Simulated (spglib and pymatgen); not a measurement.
Space group R-3m, hexagonal axes (No. 166); a = 3.2900 Å, b = 3.2900 Å, c = 16.1179 Å, α = 90.00°, β = 90.00°, γ = 120.00°

| atom | site | symmetry | x | y | z |
|---|---|---|---|---|---|
| Zr | 6c | 3m | 0.0000 | 0.0000 | 0.2509 |
| C | 3a | -3m | 0.0000 | 0.0000 | 0.0000 |
| N | 3b | -3m | 0.0000 | 0.0000 | 0.5000 |

The cell is strained by +2 % along [111]; perpendicular directions and fractional coordinates are kept.

Question: Which space group has the crystal after this change?

Answer: Triclinic, point group -1 (order 2, from 12), Pearson symbol aP4. Sites in one of the equivalent settings:

Space group P-1 (No. 2); a = 3.291 Å, b = 3.291 Å, c = 5.784 Å, α = 89.80°, β = 73.69°, γ = 60.04°

```tsv
atom	site	symmetry	x	y	z
Zr	2i	1	0.5019	0.7491	0.2472
C	1a	-1	0.0000	0.0000	0.0000
N	1g	-1	0.0000	0.5000	0.5000
```

Coordinates from mp-1215592 of the Materials Project (computed, not measured). Worked out with spglib and pymatgen to 0.01 Å.
